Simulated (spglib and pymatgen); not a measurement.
Hf5Te4: one structure

A powder of Hf₅Te₄ is tetragonal.

Simulated powder pattern, Ag Kα, λ = 0.560885 Å (kinematic, ideal powder, no thermal factors, no anomalous dispersion; the 18 strongest lines at most, above 1 %, up to 2θ = 30°):

```
2θ (°)  I/Imax (%)
------  ----------
4.25            32
10.83           29
12.40          100
12.76           30
13.46           37
13.79           16
15.05           35
15.35          9.0
17.03           18
19.08          9.2
21.13           14
21.34           15
21.35           11
21.77           20
23.61           23
25.14           14
27.25           11
27.44           10
```

Question: Index the lines and give the lattice centring and cell parameters.

Answer: Centring I, a = 10.704 Å, b = 10.704 Å, c = 3.788 Å, α = 90.00°, β = 90.00°, γ = 90.00°. Lines: 4.25° (110), 10.83° (211)+(121), 12.40° (301), 12.76° (330), 13.46° (240)+(420), 13.79° (231)+(321), 15.05° (411)+(141), 15.35° (510)+(150), 17.03° (002), 19.08° (620)+(260), 21.13° (541)+(451), 21.34° (332), 21.35° (710)+(550), 21.77° (242)+(422), 23.61° (271)+(721), 25.14° (651)+(561), 27.25° (303), 27.44° (712)+(552). The structure behind the pattern has space group I4/m (No. 87); the lines alone need not fix it.

The structure is the DFT-relaxed one (GGA, GGA+U or r2SCAN) of Materials Project entry mp-12884. By spglib and pymatgen, symprec 0.01 Å.
